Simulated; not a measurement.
PBE against PBE0 for [Ga(Me)2(NH3)]+, multiplicity 1. Each level is taken at its own relaxed geometries (where no basis is named, def2-TZVP; DFT functionals carry a dispersion term only where D3 is named).

The structure compared is the lowest at PBE0 among those that both levels reach and that pass the checks made (modes over 15 cm⁻¹, clear bonding, no singlet with degenerate open orbitals and, where defined, T1 under 0.022 for singlets or 0.03 for open shells and <S²> within 0.1 of the pure value). Its geometry at PBE0:

```xyz
13

Ga     0.0004     0.3717     0.0792
C      1.4084     1.1295    -1.0024
H      2.3758     0.7157    -0.7054
H      1.4445     2.2126    -0.8859
H      1.2482     0.8949    -2.0577
C     -1.4102     0.6133     1.3749
H     -2.3559     0.2256     0.9887
H     -1.5363     1.6690     1.6151
H     -1.1728     0.0739     2.2955
N      0.0049    -1.6950    -0.3614
H     -0.6834    -1.9262    -1.0769
H     -0.2274    -2.2661     0.4492
H      0.9038    -2.0191    -0.7128
```
Charge +1, spin multiplicity 1.

```
quantity                                 PBE   PBE0  PBE − PBE0
-------------------------------------  -----  -----  ----------
mean C–Ga bond (Å)                     1.943  1.930      +0.012
mean C–H bond (Å)                      1.099  1.092      +0.007
mean N–Ga bond (Å)                     2.148  2.113      +0.035
mean N–H bond (Å)                      1.027  1.019      +0.008
highest mode (cm⁻¹)                     3456   3565        -109
harmonic zero-point energy (kcal/mol)  67.48  69.49       -2.02
```

The ab initio and DFT runs are restricted. Only some starts were tried; other isomers or loose complexes may lie lower. Modes are matched by rank, not by symmetry. 

PBE0 is itself an approximate functional, so these are differences between two approximations. Differences are taken before rounding.
Bonds are judged by distance (1.2 times the sum of covalent radii, 1.32 for bridging hydrogen, 1.5 where pieces are held stiffly; atoms across a flat four-ring of two O, N, S or halogen bridges, and doubly bridged s-block atoms, are not joined).
